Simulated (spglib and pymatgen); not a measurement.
```cif
data_Cd16Rh16Tb64
_chemical_formula_sum 'Tb64 Cd16 Rh16'
_space_group_name_H-M_alt 'F-43m'
_space_group_IT_number 216
_space_group_name_Hall 'F -4 2 3'
_cell_length_a 13.59229
_cell_length_b 13.59229
_cell_length_c 13.59229
_cell_angle_alpha 90.000
_cell_angle_beta 90.000
_cell_angle_gamma 90.000
loop_
_atom_site_label
_atom_site_type_symbol
_atom_site_symmetry_multiplicity
_atom_site_Wyckoff_symbol
_atom_site_fract_x
_atom_site_fract_y
_atom_site_fract_z
_atom_site_occupancy
Tb1 Tb 16 e 0.34921 0.34921 0.34921 1
Tb2 Tb 24 g 0.25000 0.25000 0.56320 1
Tb3 Tb 24 f 0.00000 0.00000 0.18967 1
Cd1 Cd 16 e 0.58045 0.58045 0.58045 1
Rh1 Rh 16 e 0.14223 0.14223 0.14223 1
```

Q: Decompose the zone-centre vibrations into irreducible representations and say which are IR or Raman active.

A: Point group -43m, 24 atoms in the primitive cell, 72 modes. Γ = 5A1 + 5E + 7T1 + 12T2. Acoustic: T2. IR active: 11T2. Raman active: 5A1 + 5E + 11T2. Silent: 7T1. (Labels as in phonopy's character tables, standard setting.)

The structure is the DFT-relaxed one (GGA, GGA+U or r2SCAN) of Materials Project entry mp-568366. Analysis: spglib and pymatgen, 0.01 Å.
